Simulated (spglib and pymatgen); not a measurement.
Space group I4/mmm (No. 139); a = b = 6.721 Å, c = 5.424 Å, α = β = γ = 90.00°

| atom | site | symmetry | x | y | z |
|---|---|---|---|---|---|
| Dy | 2a | 4/mmm | 0.0000 | 0.0000 | 0.0000 |
| Ti | 4d | -4m2 | 0.0000 | 0.5000 | 0.2500 |
| Ga | 8h | m.2m | 0.3030 | 0.3030 | 0.0000 |

All Dy atoms are moved by 0.15 Å along [110], the rest is kept.

Question: What space group results, and how do the sites split?

Answer: Orthorhombic, point group mm2 (order 4, from 16), Pearson symbol oF28. (No energy is implied.) Sites in one of the equivalent settings:

Space group Fmm2 (No. 42); a = 5.424 Å, b = c = 9.505 Å, α = β = γ = 90.00°

```json
[
 {"atom": "Dy", "site": "4a", "symmetry": "mm2", "x": "0.0000", "y": "0.0000", "z": "0.0158"},
 {"atom": "Ti", "site": "8b", "symmetry": "..2", "x": "0.2500", "y": "0.2500", "z": "0.2500"},
 {"atom": "Ga", "site": "4a", "symmetry": "mm2", "x": "0.0000", "y": "0.0000", "z": "0.3030"},
 {"atom": "Ga", "site": "4a", "symmetry": "mm2", "x": "0.0000", "y": "0.0000", "z": "0.6970"},
 {"atom": "Ga", "site": "8c", "symmetry": "m..", "x": "0.0000", "y": "0.3030", "z": "0.0000"}
]
```

Structure: Materials Project mp-1025364, relaxed with DFT. Analysis: spglib and pymatgen, 0.01 Å.
